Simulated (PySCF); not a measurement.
Gas-phase reaction: InCH3 + 4 CH2 ⇌ InH3 + C5H8 (cyclic)

Method: PySCF energies plus ideal-gas RRHO corrections (1 bar). † marks an energy on the PBE0/def2-TZVP geometry and frequencies; other levels use their own. MP2 freezes the core. Open shells (unrestricted): CH2 (multiplicity 3); the rest are closed-shell singlets. B3LYP is the form with VWN-RPA correlation. In: scalar-relativistic def2 core potential, no spin-orbit coupling. InCH3, InH3: computed as isolated molecules; such fragments, hydroxides, amides, oligomers or adducts are transient or little studied in the gas. MP2 isn't extrapolated to the basis-set limit; its ΔH°(298 K) is -1469.8 kJ in def2-SVP and -1484.7 kJ in def2-TZVPP. The harmonic model lacks anharmonicity and excited electronic states, which grow with temperature; levels with a mode under 35 cm⁻¹ are left out.

| level | ΔE electronic, kJ | ΔH°(298 K), kJ | ΔS°(298 K), J/K | ΔG°(1400 K), kJ |
|---|---|---|---|---|
| B3LYP/def2-TZVP† | -1476 | -1420 | -522 | -673 |
| BLYP/def2-TZVP† | -1460 | -1405 | -522 | -657 |
| HF/def2-TZVP† | -987 | -932 | -522 | -184 |
| MP2/def2-SVP† | -1525 | -1470 | -522 | -722 |
| MP2/def2-TZVPP† | -1540 | -1485 | -522 | -737 |
| PBE/def2-SVP | -1581 | -1530 | -523 | -784 |
| PBE/def2-TZVP† | -1544 | -1488 | -522 | -741 |
| PBE0/def2-TZVP | -1517 | -1462 | -522 | -714 |
| r2SCAN/def2-TZVP† | -1451 | -1395 | -522 | -647 |
| ωB97M-V/def2-TZVP† | -1566 | -1511 | -522 | -763 |
ΔH° is lowest at PBE/def2-SVP and highest at HF/def2-TZVP†. No reference value is set beside these.
